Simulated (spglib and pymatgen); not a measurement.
Hf$_{3}$Al$_{3}$C$_{5}$ in P6₃/mmc

```cif
data_C10Al6Hf6
_chemical_formula_sum 'Hf6 Al6 C10'
_space_group_name_H-M_alt 'P63/mmc'
_space_group_IT_number 194
_space_group_name_Hall '-P 6c 2c'
_cell_length_a 3.31328
_cell_length_b 3.31328
_cell_length_c 27.33974
_cell_angle_alpha 90.000
_cell_angle_beta 90.000
_cell_angle_gamma 120.000
loop_
_atom_site_label
_atom_site_type_symbol
_atom_site_symmetry_multiplicity
_atom_site_Wyckoff_symbol
_atom_site_fract_x
_atom_site_fract_y
_atom_site_fract_z
_atom_site_occupancy
Hf1 Hf 4 f 0.66667 0.33333 0.09439 1
Hf2 Hf 2 a 0.00000 0.00000 0.00000 1
Al1 Al 4 f 0.33333 0.66667 0.17649 1
Al2 Al 2 b 0.00000 0.00000 0.25000 1
C1 C 4 f 0.33333 0.66667 0.04967 1
C2 C 4 e 0.00000 0.00000 0.15087 1
C3 C 2 c 0.33333 0.66667 0.25000 1
```

Problem. How many optical modes are there at Γ, of which symmetry, and which show in IR and Raman spectra?

Solution. Point group 6/mmm, 22 atoms in the primitive cell, 66 modes. Γ = 4A1g + 6B1g + 4E1g + 6E2g + 7A2u + 5B2u + 7E1u + 5E2u. Acoustic: A2u + E1u. IR active: 6A2u + 6E1u. Raman active: 4A1g + 4E1g + 6E2g. Silent: 6B1g + 5B2u + 5E2u. (Labels as in phonopy's character tables, standard setting.)

The structure is the DFT-relaxed one (GGA, GGA+U or r2SCAN) of Materials Project entry mp-642493. By spglib and pymatgen, symprec 0.01 Å.
